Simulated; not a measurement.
# Transmission past a defect: zigzag graphene nanoribbon (N = 3, H edges), vacancy of one C, part 2 of 5

Aim: how much does this defect scatter, and at which energies?

DFT PBE, plane waves, PAW; relaxation of a wire's period (the session's first sound run).

So far. Step 2 (The relaxed wire): The cell's length comes to 2.463 Å with an absolute moment of 0.64 μB a cell.

## 3. Bands of the perfect wire

This step: DFT PBE, plane waves, PAW; channels and complex bands of a perfect wire.

At the relaxed period the Bloch states of the perfect wire are found at each energy: those that move forward count the open channels, and those that decay describe how a disturbance dies away inside the wire itself. An energy step of 0.035 eV is under the 0.039 eV that the program asks for its thermal average at 300 K.

Contents of input.yaml:

```yaml
crystal:
  lattice:
    - [14.11, 0.0, 0.0]
    - [0.0, 7.0, 0.0]
    - [0.0, 0.0, 2.4625019832]
  atoms:
    - { symbol: H, position: [0.246839173, 0.5, 0.0] }
    - { symbol: C, position: [0.324247286, 0.5, 0.0], spin: 0.14 }
    - { symbol: C, position: [0.524891315, 0.5, 0.0], spin: -0.08 }
    - { symbol: C, position: [0.627542613, 0.5, 0.0], spin: 0.07 }
    - { symbol: C, position: [0.372457362, 0.5, 0.5], spin: -0.07 }
    - { symbol: C, position: [0.47510864, 0.5, 0.5], spin: 0.08 }
    - { symbol: C, position: [0.675752722, 0.5, 0.5], spin: -0.14 }
    - { symbol: H, position: [0.753160888, 0.5, 0.5] }
magnetization:
  spin_polarized: true
kpoints:
  mp_grid: { grid: [1, 1, 33] }
scf:
  occupations: { method: fermi_dirac, width: 0.05 }
hamiltonian:
  xc: pbe
output:
  transmission:
    e_range: [-1.26, 1.26]
    de: 0.035
    kmesh: [1, 1]
    reduced_basis: true
    leads: [[0, 0]]
basis:
  ecutwfc: "350 eV"
```

The run is started by

```bash
> dft run input.yaml --threads 4 --pin off --max-ram 16384MiB --backend cpu --events-out ev --progress --plain --runs-dir out
```

Numbers of over 12 decimals in the logs are rounded to 6 here.

What it wrote:

```text
Warning: basis.ecutwfc = 350 eV is below the records' recommended 420 eV, and the density's cutoff is lower with it unless basis.ecutrho_ratio is high enough to keep the records' density cutoff: compare with a run at a higher cutoff
[...]
Crystal: 8 atoms, lattice volume = 243.221 Å³
Basis set: ecut = 350 eV, 3645 PW (Γ)
Bands: 22, of which v1, the nominal top of the filled ones, is band 13 counted from 1 (12 counted from 0)
Symmetry: 4 space group operations
[...]
k-points: 17 of 33
[...]
Starting moments: Σ|m| = 0.58 μB on 6 of 8 sites
[...]
SCF iter   1: F=—  HF=-1541.397492 eV  |F-HF|=—  |Δ(HF+E_count)|=         —  Δρ=3.40e-2 (↑3.40e-2 ↓3.40e-2)  dr2=1.16e1  dr2_m=6.42e-3  M=-0.000 μB ∫|m|=0.315 μB  β_m=0.30  ethr=3.10e-3  ⟨swp⟩=6.5  Hψ=4190  notcnv=0  defer=28
[...]
SCF iter   2: F=—  HF=-1538.383908 eV  |F-HF|=—  |Δ(HF+E_count)|=    3.01e0  Δρ=2.14e-2 (↑2.14e-2 ↓2.14e-2)  dr2=4.14e0  dr2_m=4.84e-3  M=0.000 μB ∫|m|=0.348 μB  β_m=0.30  ethr=3.10e-3  ⟨swp⟩=2.9  Hψ=1752  notcnv=0  defer=110
spin-set hold released at iteration 2 (site moments show no strong build): the magnetisation degrees of freedom join the quasi-Newton model from the next iteration; the mixer history was kept
SCF iter   3: F=—  HF=-1536.870469 eV  |F-HF|=—  |Δ(HF+E_count)|=    1.51e0  Δρ=5.70e-3 (↑5.70e-3 ↓5.68e-3)  dr2=1.70e-1  dr2_m=3.16e-3  M=-0.000 μB ∫|m|=0.369 μB  β_m=0.30  ethr=3.10e-3  ⟨swp⟩=3.4  Hψ=1940  notcnv=0  defer=138
[...]
SCF iter  17: F=-1536.845255 eV  HF=-1536.845255 eV  |F-HF|=6.32e-11  |Δ(HF+E_count)|=  3.27e-10  Δρ=1.72e-7 (↑1.72e-7 ↓1.49e-7)  dr2=1.35e-10  dr2_m=4.14e-11  M=-0.000 μB ∫|m|=0.642 μB  ethr=5.96e-12  ⟨swp⟩=3.2  Hψ=1626  notcnv=0
SCF 1 converged in 17 iterations: F = -1536.845255 eV  dr2 = 1.35e-10
[...]
transmission: 4 of 8 steps passed
transmission: 8 of 8 steps passed
Second SCF, for the conductance: iteration 1, dr2 7.198e-8 eV
Second SCF, for the conductance: iteration 2, dr2 6.152e-9 eV
Second SCF, for the conductance: iteration 3, dr2 9.001e-8 eV
Second SCF, for the conductance: iteration 4, dr2 1.468e-9 eV
Second SCF, for the conductance: iteration 5, dr2 1.151e-8 eV
Second SCF, for the conductance: iteration 6, dr2 1.474e-9 eV
transmission: 4 of 8 steps passed
transmission: 8 of 8 steps passed
SCF converged after 17 iterations
Magnetization: -0.0000 μB (13.0000 up, 13.0000 down)
Absolute magnetization: 0.6425 μB (∫|ρ↑−ρ↓|, with the PAW one-centre terms)
[...]
Per-site moments (μB) at R_I (Å): [(-0.00185191, 0.450544), (0.047737, 0.450544), (-0.026510, 0.584731), (0.022774, 0.580250), (-0.022774, 0.580250), (0.026510, 0.584731), (-0.047737, 0.450545), (0.00185196, 0.450545)]
Free energy (F): -1536.845255 eV
[...]
Internal energy: -1536.844609 eV  (E = F + TS)
E sigma→0 (E₀):  -1536.844932 eV
Entropy (-TS):   -0.000645 eV (-0.081 meV/atom)
Fermi energy:    -1.420740 eV
[...]
--- Band table (eV; the first three rows and the last of 34) ---
  k-point 0 ↑: bands = [... 9 lower, -6.3232, -5.0610, -4.9500, -4.8728, 1.4560, 1.6272, 2.0875, 2.1051, ... 5 higher]
  k-point 1 ↑: bands = [... 9 lower, -6.3948, -5.1265, -4.9642, -4.8527, 1.4757, 1.6260, 2.1086, 2.1257, ... 5 higher]
  k-point 2 ↑: bands = [... 9 lower, -6.6013, -5.3183, -5.0085, -4.7945, 1.5346, 1.6198, 2.1719, 2.1871, ... 5 higher]
  k-point 16 ↓: bands = [... 9 lower, -7.6598, -3.8763, -3.5535, -1.7836, -1.1306, 0.7761, 1.1627, 5.6566, ... 5 higher]
--- Transmission ---
  basis      : 723 plane waves across, 4 finite elements along
  points     : 1, standing for a mesh of 1 x 1
  filling    : by a second SCF (6 iterations) under fermi_dirac of width 0.025852 eV on a mesh of 1 x 1 x 78, whose Fermi level is -1.418454 eV
  energies   : 73 from -1.260000 to 1.260000 eV about the Fermi level, 0.035000 eV apart; the leads are filled to 0.000000 eV, and channels, transmission and decay are at 0.000000 eV
  crystal 0  : H2C6, at the sites [0, 0], period 2.4625 Å: whole cells are its period
    offset         : up to 0.0000 Å between an atom of the period and one for which it stands
    filled         : 9.0 meV over the level at which it is neutral
    channels       : 0.000000e0 up, 0.000000e0 down
    conductance    : 9.3603e9 S/m² at 300 K; may be off by some 0.0 % by where its bands' edges are placed, 6.7 % from the distance to neutral
    slowest decay  : 0.0653 /Å at (0.0000, 0.0000)
```

The job ended after 25 min (4 threads of Arm Neoverse V1, shared host; peak memory 4.1 GiB).

Reading the cycles: dr2 is the Hartree energy of the density residual (eV), the measure of convergence; HF is the Harris–Foulkes estimate of the energy, which meets the free energy F at convergence.

Numbers from this step:

```
energy at zero smearing                                         : -1536.8449 eV
absolute moment                                                 : 0.6425 μB
channels at the energy nearest the Fermi level, spin up         : 0
channels at the energy nearest the Fermi level, spin down       : 0
conductance of the lead as this run defines it                  : 1.19e-4 G₀
slowest decay in the lead at the energy nearest the Fermi level : 0.0653 Å⁻¹
```

Open channels of the lead against energy, zero at the Fermi level:

```
energy (eV)  spin up  spin down
     -1.190        1          1
     -1.085        1          1
     -1.015        1          1
     -0.910        1          1
     -0.805        1          1
     -0.700        1          1
     -0.595        1          1
     -0.490        1          1
     -0.385        1          1
     -0.315        2          2
     -0.210        0          0
     -0.105        0          0
      0.000        0          0
      0.105        0          0
      0.210        0          0
      0.315        1          1
      0.385        1          1
      0.490        1          1
      0.595        1          1
      0.700        1          1
      0.805        1          1
      0.910        1          1
      1.015        1          1
      1.085        1          1
      1.190        1          1
```

Spin up; the slowest values at each energy, most degenerate partners merged, listed up to 1.5 1/Å. Im kz of the slowest decaying states against energy, zero at the Fermi level:

```
energy (eV)  decay 1 (Å⁻¹)  decay 2 (Å⁻¹)  decay 3 (Å⁻¹)  decay 4 (Å⁻¹)
     -1.190          0.138          0.401          0.453          0.471
     -1.085          0.138          0.406          0.455          0.473
     -1.015          0.138          0.410          0.457          0.474
     -0.910          0.135          0.415          0.460          0.475
     -0.805          0.130          0.420          0.462          0.477
     -0.700          0.122          0.424          0.465          0.478
     -0.595          0.110          0.429          0.467          0.479
     -0.490         0.0913          0.433          0.469          0.480
     -0.385         0.0390          0.437          0.471          0.481
     -0.315         0.0837          0.439          0.472          0.482
     -0.210         0.0416          0.103          0.443          0.474
     -0.105         0.0598          0.108          0.446          0.475
      0.000         0.0653          0.106          0.449          0.476
      0.105         0.0626         0.0966          0.452          0.478
      0.210         0.0479         0.0717          0.455          0.479
      0.315         0.0430          0.457          0.480          0.485
      0.385         0.0805          0.459          0.480          0.485
      0.490          0.104          0.461          0.481          0.485
      0.595          0.117          0.463          0.481          0.485
      0.700          0.125          0.465          0.482          0.485
      0.805          0.131          0.466          0.482          0.485
      0.910          0.134          0.468          0.482          0.484
      1.015          0.135          0.469          0.482          0.484
      1.085          0.135          0.470          0.482          0.484
      1.190          0.134          0.471          0.481          0.483
```

Spin down; the slowest values at each energy, most degenerate partners merged, listed up to 1.5 1/Å. Table of Im kz of the slowest decaying states by energy, zero at the Fermi level:

```
energy (eV)  decay 1 (Å⁻¹)  decay 2 (Å⁻¹)  decay 3 (Å⁻¹)  decay 4 (Å⁻¹)
     -1.190          0.138          0.401          0.453          0.471
     -1.015          0.138          0.410          0.457          0.474
     -0.805          0.130          0.420          0.462          0.477
     -0.595          0.110          0.429          0.467          0.479
     -0.385         0.0391          0.437          0.471          0.481
     -0.210         0.0416          0.103          0.443          0.474
      0.000         0.0653          0.106          0.449          0.476
      0.210         0.0478         0.0717          0.455          0.479
      0.385         0.0805          0.459          0.480          0.485
      0.595          0.117          0.463          0.481          0.485
      0.805          0.131          0.466          0.482          0.485
      1.015          0.135          0.469          0.482          0.484
      1.190          0.134          0.471          0.481          0.483
```

By hand: the program gives 9.3603 × 10^9 S/m² over the cell's cross-section of 98.77 Å² = 9.877 × 10^-19 m², so one cell conducts 9.245 × 10^-9 S. Divided by G0 = 2e²/h = 7.748 × 10^-5 S this is 1.2e-4 G0, a resistance of 1.1e5 kΩ.

At the computed energy nearest the Fermi level there are 0 spin-up and 0 spin-down channels, and the thermal average gives 1.2e-4 G₀.

[end of part 2 of 5]

[Logs are printed without paths, hosts, clocks, repeated set-up lines and the standing remarks that a program may print on its own settings, such as how far it seeks lower states.]

[Hosts, paths, dates, database ids (printed as entryN), source tags and the programs' standing remarks are cut or masked in the printed files.]
